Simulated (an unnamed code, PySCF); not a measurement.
Process, species as SMILES: C[Si](N)(N)N -> N[Si](N)N + [CH3] (CH3) (the C-Si bond at the site shown breaks; other sites are not compared here)
Structures are relaxed separately at B3LYP-D3(BJ)/def2-TZVP in the unnamed code, one conformer each, not searched for the lowest. Frequencies are from the unnamed code or PySCF.

Wanted: bond dissociation energy (0 K, with B3LYP-D3(BJ) harmonic zero-point energies), in eV. Correlated levels leave the core frozen unless marked. UHF or UKS for open shells. No spin-orbit coupling. No relativistic terms. CBS marks a two-point X^-3 extrapolation of the correlation energy; Hartree-Fock from the larger set. The bracket is a focal-point correction in the basis named.

```json
[
 {"level": "HF/STO-3G", "program": "unnamed code", "bond dissociation energy (eV)": "4.10", "minus last row": "0.01"},
 {"level": "HF/6-31G", "program": "unnamed code", "bond dissociation energy (eV)": "2.84", "minus last row": "-1.25"},
 {"level": "BLYP-D4/def2-TZVPD", "program": "unnamed code + dftd4", "bond dissociation energy (eV)": "3.65", "minus last row": "-0.44"},
 {"level": "revPBE-D4/def2-TZVPD", "program": "unnamed code + dftd4", "bond dissociation energy (eV)": "3.69", "minus last row": "-0.40"},
 {"level": "PBE0/def2-TZVP", "program": "unnamed code", "bond dissociation energy (eV)": "3.81", "minus last row": "-0.28"},
 {"level": "wB97M-V/def2-TZVPD", "program": "unnamed code", "bond dissociation energy (eV)": "4.10", "minus last row": "0.01"},
 {"level": "B2PLYP/def2-TZVPD", "program": "unnamed code", "bond dissociation energy (eV)": "3.82", "minus last row": "-0.27"},
 {"level": "RI-MP2/aug-cc-pV(T+d)Z", "program": "unnamed code", "bond dissociation energy (eV)": "4.11", "minus last row": "0.02"},
 {"level": "SCS-MP2/cc-pV(D+d)Z", "program": "unnamed code", "bond dissociation energy (eV)": "3.96", "minus last row": "-0.13"},
 {"level": "SCS-MP2/cc-pwCVTZ", "program": "unnamed code", "bond dissociation energy (eV)": "4.11", "minus last row": "0.02"},
 {"level": "CCSD/cc-pV(T+d)Z", "program": "unnamed code", "bond dissociation energy (eV)": "3.94", "minus last row": "-0.15"},
 {"level": "CCSD(T)/STO-3G", "program": "unnamed code", "bond dissociation energy (eV)": "4.54", "minus last row": "0.45"},
 {"level": "CCSD(T)/6-31G*", "program": "unnamed code", "bond dissociation energy (eV)": "3.86", "minus last row": "-0.23"},
 {"level": "CCSD(T)/aug-cc-pV(D+d)Z", "program": "unnamed code", "bond dissociation energy (eV)": "3.86", "minus last row": "-0.23"},
 {"level": "RI-MP2/CBS(cc-pV(T+d)Z,cc-pV(Q+d)Z)+[CCSD(T)-MP2]/cc-pV(T+d)Z", "program": "unnamed code", "bond dissociation energy (eV)": "4.09", "minus last row": "0.00"}
]
```
